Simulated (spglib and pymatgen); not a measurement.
Simulated powder pattern, Cu Kα1, λ = 1.54056 Å (kinematic, ideal powder, no thermal factors, no anomalous dispersion; the 14 strongest lines at most, above 1 %, up to 2θ = 90°):

| 2θ (°) | I/Imax (%) |
|---|---|
| 10.71 | 39 |
| 24.43 | 100 |
| 28.49 | 19 |
| 32.53 | 23 |
| 34.25 | 58 |
| 36.21 | 29 |
| 41.02 | 34 |
| 42.31 | 23 |
| 44.63 | 24 |
| 48.14 | 20 |
| 49.54 | 21 |
| 54.17 | 13 |
| 57.43 | 23 |
| 60.27 | 15 |

Q: To which candidate does the pattern belong?
A) TiBrO, Pmmn, origin choice 1 (No. 59), a = 3.3837 Å, b = 4.0572 Å, c = 8.2504 Å, α = β = γ = 90.00°
B) Sr4Ti3O10, I4/mmm (No. 139), a = b = 3.9107 Å, c = 28.1832 Å, α = β = γ = 90.00°
C) MoBr3O, P2₁/c (No. 14), a = 3.9243 Å, b = 11.7434 Å, c = 12.3452 Å, α = γ = 90.00°, β = 108.04°
D) Ti4Bi2O11, C2/m (No. 12), a = 14.7243 Å, b = 3.7821 Å, c = 10.1587 Å, α = γ = 90.00°, β = 132.78°

A: A, TiBrO, Pmmn, origin choice 1 (No. 59), a = 3.3837 Å, b = 4.0572 Å, c = 8.2504 Å, α = β = γ = 90.00°

Other candidates: Sr4Ti3O10, DFT-relaxed, Materials Project mp-31213; MoBr3O, DFT-relaxed, Materials Project mp-1221539; Ti4Bi2O11, DFT-relaxed, Materials Project mp-28962.

Coordinates from mp-23002 of the Materials Project (computed, not measured). Worked out with spglib and pymatgen to 0.01 Å.
